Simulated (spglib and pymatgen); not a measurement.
```cif
data_Co4Ho2In2
_chemical_formula_sum 'Ho2 In2 Co4'
_space_group_name_H-M_alt 'Pmma'
_space_group_IT_number 51
_space_group_name_Hall '-P 2a 2a'
_cell_length_a 4.99119
_cell_length_b 4.04744
_cell_length_c 7.06644
_cell_angle_alpha 90.000
_cell_angle_beta 90.000
_cell_angle_gamma 90.000
loop_
_space_group_symop_operation_xyz
  'x, y, z'
  '-x, -y, -z'
  '-x+1/2, -y, z'
  'x+1/2, y, -z'
  'x+1/2, -y, -z'
  '-x+1/2, y, z'
  '-x, y, -z'
  'x, -y, z'
loop_
_atom_site_label
_atom_site_type_symbol
_atom_site_symmetry_multiplicity
_atom_site_Wyckoff_symbol
_atom_site_fract_x
_atom_site_fract_y
_atom_site_fract_z
_atom_site_occupancy
Ho1 Ho 2 f 0.25000 0.50000 0.72174 1
In1 In 2 e 0.25000 0.00000 0.34924 1
Co1 Co 2 a 0.00000 0.00000 0.00000 1
Co2 Co 2 f 0.25000 0.50000 0.09554 1
```

### Question
Describe the stacking of atomic layers parallel to (011) and the surface mesh of an ideal cut.

### Answer
Surface mesh 4.991 Å × 8.143 Å, angle 90.0°, area 40.65 Å². The stacking repeats (up to a lateral shift) every 3.512 Å. Layers (atoms within 0.1 Å grouped), per mesh:

```csv
layer,height (Å),atoms,gap to next (Å)
1,0.00,Ho,0.45
2,0.45,In,0.19
3,0.64,Co,0.67
4,1.31,Co,0.19
5,1.51,In,0.45
6,1.95,Ho,0.78
7,2.73,Co2,0.78
```

The structure is the DFT-relaxed one (GGA, GGA+U or r2SCAN) of Materials Project entry mp-1079173. Worked out with spglib and pymatgen to 0.01 Å.
